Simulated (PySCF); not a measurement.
2,3-dichlorobuta-1,3-diene (C4H4Cl2), SMILES ClC(=C)C(Cl)=C.

Coordinates come from a B3LYP-D3(BJ)/def2-SVP optimisation. The values are those of a single conformer.

Method: PBE/def2-TZVP (PySCF).

Symmetry labels are those of the subgroup C2h that the program uses (full group C2h).

**Question.** List the valence orbital energies around the gap with their symmetry. (Estimate from the structure and the level; the computed values follow.)

**Answer.** 
| orbital | symmetry | energy (eV) |
|---|---|---|
| HOMO−7 | Bu | -10.24 |
| HOMO−6 | Au | -10.06 |
| HOMO−5 | Ag | -9.40 |
| HOMO−4 | Bg | -8.62 |
| HOMO−3 | Bu | -8.07 |
| HOMO−2 | Ag | -7.47 |
| HOMO−1 | Au | -6.90 |
| HOMO | Bg | -6.27 |
| LUMO | Au | -2.51 |
| LUMO+1 | Bu | -1.08 |
| LUMO+2 | Ag | 0.05 |
| LUMO+3 | Bg | 0.05 |
